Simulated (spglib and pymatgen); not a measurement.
Ba2GdCu3O7 in Pmmm

Space group Pmmm (No. 47); a = 3.8660 Å, b = 3.9300 Å, c = 11.8380 Å, α = 90.00°, β = 90.00°, γ = 90.00°

```tsv
atom	site	symmetry	x	y	z
Ba	2t	mm2	0.5000	0.5000	0.1807
Gd	1h	mmm	0.5000	0.5000	0.5000
Cu	2q	mm2	0.0000	0.0000	0.3516
Cu	1a	mmm	0.0000	0.0000	0.0000
O	2q	mm2	0.0000	0.0000	0.1590
O	2r	mm2	0.0000	0.5000	0.3765
O	2s	mm2	0.5000	0.0000	0.3759
O	1e	mmm	0.0000	0.5000	0.0000
```

In the conventional cell, repeated periodically, the O atom at (0.0000, 0.0000, 0.1590) of the first cell is replaced by Sc; no atom relaxes.

Q: What space group results, and how do the sites split?

A: Orthorhombic, point group mm2 (order 4, from 8), Pearson symbol oP13. Geometry alone; nothing is said of energy. Sites in one of the equivalent settings:

Space group Pmm2 (No. 25); a = 3.866 Å, b = 3.930 Å, c = 11.838 Å, α = 90.00°, β = 90.00°, γ = 90.00°

```tsv
atom	site	symmetry	x	y	z
Ba	1d	mm2	0.5000	0.5000	0.1807
Ba	1d	mm2	0.5000	0.5000	0.8193
Gd	1d	mm2	0.5000	0.5000	0.5000
Cu	1a	mm2	0.0000	0.0000	0.6484
Cu	1a	mm2	0.0000	0.0000	0.3516
Cu	1a	mm2	0.0000	0.0000	0.0000
O	1a	mm2	0.0000	0.0000	0.8411
Sc	1a	mm2	0.0000	0.0000	0.1590
O	1b	mm2	0.0000	0.5000	0.6235
O	1b	mm2	0.0000	0.5000	0.3765
O	1c	mm2	0.5000	0.0000	0.6241
O	1c	mm2	0.5000	0.0000	0.3759
O	1b	mm2	0.0000	0.5000	0.0000
```

Coordinates from mp-19813 of the Materials Project (computed, not measured). Analysis: spglib and pymatgen, 0.01 Å.
